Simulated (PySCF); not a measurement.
Gas-phase reaction: 2 c-Si₃H₆ + 3 H₂SiO = 6 SiH₃ + 3 SiO

Computed with PySCF and rigid-rotor harmonic-oscillator thermochemistry at 1 bar. † marks an energy on the PBE0/def2-TZVP geometry and frequencies; other levels use their own. CCSD(T) freezes the core. 6-31G* has spherical d functions here. Open shells (unrestricted): SiH₃ (multiplicity 2); the rest are closed-shell singlets. B3LYP is the form with VWN-RPA correlation. c-Si₃H₆, H₂SiO: computed as isolated molecules; such fragments, hydroxides, amides, oligomers or adducts are transient or little studied in the gas. CCSD(T) isn't extrapolated to the basis-set limit. Warning, large T1 diagnostic: H₂SiO, SiO (CCSD(T)/def2-TZVPP†).

```tsv
level	ΔH°(298 K), kJ
B3LYP/6-31G*	565
B3LYP/def2-TZVP†	585
BLYP/def2-TZVP†	545
CCSD(T)/def2-TZVPP†	?
HF/def2-TZVP†	?
PBE/def2-TZVP†	?
PBE0/def2-QZVP†	691
r2SCAN/def2-TZVP†	679
ωB97M-V/def2-TZVP†	661
ωB97X-V/def2-TZVP†	?
```

Complete the blanks.


- CCSD(T)/def2-TZVPP†, ΔH°(298 K), kJ: 631
- HF/def2-TZVP†, ΔH°(298 K), kJ: 336
- PBE/def2-TZVP†, ΔH°(298 K), kJ: 687
- ωB97X-V/def2-TZVP†, ΔH°(298 K), kJ: 726
